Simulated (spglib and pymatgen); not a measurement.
```cif
data_Ir4Si4Y2
_chemical_formula_sum 'Y2 Si4 Ir4'
_space_group_name_H-M_alt 'P4/nmm :1'
_space_group_IT_number 129
_space_group_name_Hall 'P 4ab 2ab -1ab'
_cell_length_a 4.09544
_cell_length_b 4.09544
_cell_length_c 9.71469
_cell_angle_alpha 90.000
_cell_angle_beta 90.000
_cell_angle_gamma 90.000
loop_
_space_group_symop_operation_xyz
  'x, y, z'
  '-y+1/2, x+1/2, z'
  '-x, -y, z'
  'y+1/2, -x+1/2, z'
  'x+1/2, -y+1/2, -z'
  '-y, -x, -z'
  '-x+1/2, y+1/2, -z'
  'y, x, -z'
  '-x+1/2, -y+1/2, -z'
  'y, -x, -z'
  'x+1/2, y+1/2, -z'
  '-y, x, -z'
  '-x, y, z'
  'y+1/2, x+1/2, z'
  'x, -y, z'
  '-y+1/2, -x+1/2, z'
loop_
_atom_site_label
_atom_site_type_symbol
_atom_site_symmetry_multiplicity
_atom_site_Wyckoff_symbol
_atom_site_fract_x
_atom_site_fract_y
_atom_site_fract_z
_atom_site_occupancy
Y1 Y 2 c 0.50000 0.00000 0.25357 1
Si1 Si 2 b 0.50000 0.50000 0.50000 1
Si2 Si 2 c 0.00000 0.50000 0.13056 1
Ir1 Ir 2 c 0.00000 0.50000 0.37198 1
Ir2 Ir 2 a 0.00000 0.00000 0.00000 1
```

### Question
Which lines does a powder of this crystal give with Cu Kα radiation (λ = 1.54184 Å)?

### Answer
Simulated powder pattern, Cu Kα, λ = 1.54184 Å (kinematic, ideal powder, no thermal factors, no anomalous dispersion; the 30 strongest lines at most, above 1 %, up to 2θ = 90°):

| 2θ (°) | d (Å) | I/Imax (%) | hkl |
|---|---|---|---|
| 9.10 | 9.715 | 12 | (001) |
| 18.26 | 4.857 | 19 | (002) |
| 23.57 | 3.774 | 13 | (101) |
| 27.55 | 3.238 | 40 | (003) |
| 28.51 | 3.131 | 44 | (102) |
| 32.26 | 2.775 | 100 | (111) |
| 35.34 | 2.540 | 57 | (103) |
| 36.11 | 2.487 | 98 | (112) |
| 44.23 | 2.048 | 77 | (200) |
| 46.75 | 1.943 | 8.0 | (005) |
| 48.23 | 1.887 | 6.4 | (202) |
| 48.95 | 1.861 | 51 | (114) |
| 52.10 | 1.755 | 23 | (105) |
| 52.90 | 1.731 | 28 | (203) |
| 53.47 | 1.714 | 17 | (212) |
| 57.84 | 1.594 | 27 | (213) |
| 61.59 | 1.506 | 6.5 | (106) |
| 64.34 | 1.448 | 26 | (220) |
| 66.12 | 1.413 | 13 | (116) |
| 66.32 | 1.409 | 12 | (205) |
| 70.68 | 1.333 | 19 | (215) |
| 71.35 | 1.322 | 12 | (223) |
| 73.82 | 1.284 | 20 | (311) |
| 75.59 | 1.258 | 6.3 | (303) |
| 76.05 | 1.252 | 9.2 | (117) |
| 76.06 | 1.251 | 23 | (312) |
| 78.82 | 1.214 | 7.2 | (008) |
| 78.92 | 1.213 | 6.6 | (216) |
| 83.21 | 1.161 | 6.5 | (225) |
| 84.85 | 1.143 | 22 | (314) |

Coordinates from mp-3896 of the Materials Project (computed, not measured). (spglib and pymatgen; tolerance 0.01 Å.)
